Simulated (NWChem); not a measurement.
|  | SMILES | formula | geometry optimised at |
|---|---|---|---|
| A | [NH2][Ge@@H]1[N]=C[O]1 | CH4GeN2O | PBE0/def2-SVP |
| B | OB(F)I | BHOIF | PBE0/def2-SVP |
| C | [SiH3]/C(F)=C\F | C2H4F2Si | PBE0/def2-SVP |
| D | NB1CCC1 | C3H8BN | PBE-D3(BJ)/def2-SVP |

Task: Rank by dipole moment, lowest first, as NWChem gives it at PBE/def2-SVP; def2 core potentials past Kr. Flexible species stand in one conformer each, which need not be the lowest.

Result: C (0.23 D), D (1.95 D), B (2.20 D), A (3.05 D)
